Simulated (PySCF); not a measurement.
Gas-phase reaction: GeHCl + 3 H + GeCl₃ → 2 GeH₂Cl₂

Method: PySCF energies plus ideal-gas RRHO corrections (1 bar). † marks an energy on the PBE0/def2-TZVP geometry and frequencies. MP2 freezes the core. Open shells (unrestricted): H (multiplicity 2), GeCl₃ (multiplicity 2); the rest are closed-shell singlets. B3LYP is the form with VWN-RPA correlation. Ge: all electrons, no relativistic terms. GeHCl, GeCl₃: computed as isolated molecules; such fragments, hydroxides, amides, oligomers or adducts are transient or little studied in the gas. MP2 isn't extrapolated to the basis-set limit; its ΔH°(298 K) is -856.0 kJ in def2-SVP and -883.9 kJ in def2-TZVPP. The harmonic model lacks anharmonicity and excited electronic states, which grow with temperature; levels with a mode under 35 cm⁻¹ are left out.

| level | ΔE electronic, kJ | ΔH°(298 K), kJ | ΔS°(298 K), J/K | ΔG°(600 K), kJ |
|---|---|---|---|---|
| B3LYP/def2-TZVP† | -908 | -856 | -343 | -646 |
| BLYP/def2-TZVP† | -866 | -814 | -343 | -604 |
| HF/def2-TZVP† | -776 | -724 | -343 | -514 |
| M06-2X/def2-TZVP† | -921 | -869 | -343 | -659 |
| MP2/def2-SVP† | -908 | -856 | -343 | -646 |
| MP2/def2-TZVPP† | -936 | -884 | -343 | -674 |
| PBE0/def2-SVP† | -912 | -861 | -343 | -651 |
| r2SCAN/def2-TZVP† | -924 | -873 | -343 | -662 |
ΔH° is lowest at MP2/def2-TZVPP† and highest at HF/def2-TZVP†. No reference value is set beside these.
